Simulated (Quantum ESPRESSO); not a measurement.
Input and output of a self-consistent single point for the (001) slab of TaN (cut from a parent of space group no. 225; 8 atoms in the cell) (Quantum ESPRESSO).

Level of theory: PBE, SSSP 1.1.2 efficiency (PBE) pseudopotentials (plane waves; Quantum ESPRESSO).

The change in words: vacuum of 8 angstrom (first run: 14 Å). Reference geometry:
```xyz
8
Lattice="3.1489 0.0000 0.0000 -3.1489 3.1489 0.0000 0.0000 0.0000 20.6339" Properties=species:S:1:pos:R:3 pbc="T T T"
N      0.0000     0.0000     9.2113
N     -1.5744     1.5744     7.0000
N      0.0000     0.0000    13.6339
N     -1.5744     1.5744    11.4226
Ta    -1.5744     1.5744     9.2113
Ta     0.0000     0.0000     7.0000
Ta    -1.5744     1.5744    13.6339
Ta     0.0000     0.0000    11.4226
```

Reference input (self-consistent single point, DFT, PBE, plane waves, SSSP 1.1.2 efficiency (PBE) pseudopotentials): ecutwfc = 45 Ry; ecutrho = 360 Ry; occupations = smearing; smearing = marzari-vanderbilt; degauss = 0.0073499 Ry; potentials = {N: N.pbe-n-radius_5.UPF, Ta: Ta_pbe_v1.uspp.F.UPF}; K_POINTS = automatic 9 9 1 0 0 0; conv_thr = 1e-09 Ry; mixing_beta = 0.4. This run's input differs from it in these lines:

```diff
@@ -26,10 +26,10 @@
 ATOMIC_POSITIONS {crystal}
-N     0.0000000000    0.0000000000    0.4464160000
-N     0.0000000000    0.5000000000    0.3392480000
-N     0.0000000000    0.0000000000    0.6607520000
-N     0.0000000000    0.5000000000    0.5535840000
-Ta    0.0000000000    0.5000000000    0.4464160000
-Ta    0.0000000000    0.0000000000    0.3392480000
-Ta    0.0000000000    0.5000000000    0.6607520000
-Ta    0.0000000000    0.0000000000    0.5535840000
+N     0.0000000000    0.0000000000    0.4244460000
+N     0.0000000000    0.5000000000    0.2733380000
+N     0.0000000000    0.0000000000    0.7266620000
+N     0.0000000000    0.5000000000    0.5755540000
+Ta    0.0000000000    0.5000000000    0.4244460000
+Ta    0.0000000000    0.0000000000    0.2733380000
+Ta    0.0000000000    0.5000000000    0.7266620000
+Ta    0.0000000000    0.0000000000    0.5755540000
 K_POINTS {automatic}
@@ -39,3 +39,3 @@
   -3.1488640000     3.1488640000     0.0000000000
-   0.0000000000     0.0000000000    20.6339000000
+   0.0000000000     0.0000000000    14.6338810000
```

Output, abridged:

```
     Self-consistent Calculation

     iteration #  1     ecut=    45.00 Ry     beta= 0.40

     negative rho (up, down):  3.858E-01 0.000E+00

     total energy              =    -647.43375511 Ry
     estimated scf accuracy    <       3.23045676 Ry

     iteration #  2     ecut=    45.00 Ry     beta= 0.40

     negative rho (up, down):  3.871E-01 0.000E+00

     total energy              =    -645.87423954 Ry
     estimated scf accuracy    <      29.22485012 Ry

     iteration #  3     ecut=    45.00 Ry     beta= 0.40

     negative rho (up, down):  3.902E-01 0.000E+00

     total energy              =    -648.29689787 Ry
     estimated scf accuracy    <       5.67894323 Ry

   [... 13 blocks of this kind left out ...]

     iteration # 17     ecut=    45.00 Ry     beta= 0.40

     negative rho (up, down):  3.994E-01 0.000E+00

     total energy              =    -648.63744612 Ry
     estimated scf accuracy    <          9.7E-09 Ry

     iteration # 18     ecut=    45.00 Ry     beta= 0.40

     negative rho (up, down):  3.994E-01 0.000E+00
     End of self-consistent calculation

     the Fermi energy is    11.2217 ev

!    total energy              =    -648.63744612 Ry
     estimated scf accuracy    <          4.0E-10 Ry
     smearing contrib. (-TS)   =      -0.00013720 Ry
     internal energy E=F+TS    =    -648.63730892 Ry

     convergence has been achieved in  18 iterations

     negative rho (up, down):  3.994E-01 0.000E+00

     Forces acting on atoms (cartesian axes, Ry/au):

     atom    1 type  1   force =     0.00000000    0.00000000   -0.03782346
     atom    2 type  1   force =     0.00000000    0.00000000   -0.04418087
     atom    3 type  1   force =     0.00000000    0.00000000    0.04418087
     atom    4 type  1   force =     0.00000000    0.00000000    0.03782346
     atom    5 type  2   force =     0.00000000    0.00000000   -0.03015648
   [... lines left out ...]
     Total force =     0.152303     Total SCF correction =     0.000071
   [... lines left out ...]

     negative rho (up, down):  3.994E-01 0.000E+00
          total   stress  (Ry/bohr**3)                   (kbar)     P=     -106.50
  -0.00093711   0.00000000   0.00000000         -137.85        0.00        0.00
   0.00000000  -0.00093711   0.00000000            0.00     -137.85        0.00
   0.00000000   0.00000000  -0.00029771            0.00        0.00      -43.79

   JOB DONE.
```

The run converged in 18 iterations. Against the reference run the free energy drops by 3.1 meV/atom and the largest force goes from 2.230 to 2.198 eV/Å.

The starting cell comes from a database of computed structures (which also holds hypothetical and non-ambient phases and stackings), without a prior relaxation at this level. The slab is cut from that crystal, and its faces are unrelaxed. Its lattice was rescaled in the plane by a random factor within 2.5 % of one. Spin polarisation is off. Forces in this geometry exceed 1 eV/Å.

Cost on one core of a shared machine: roughly 4 min.
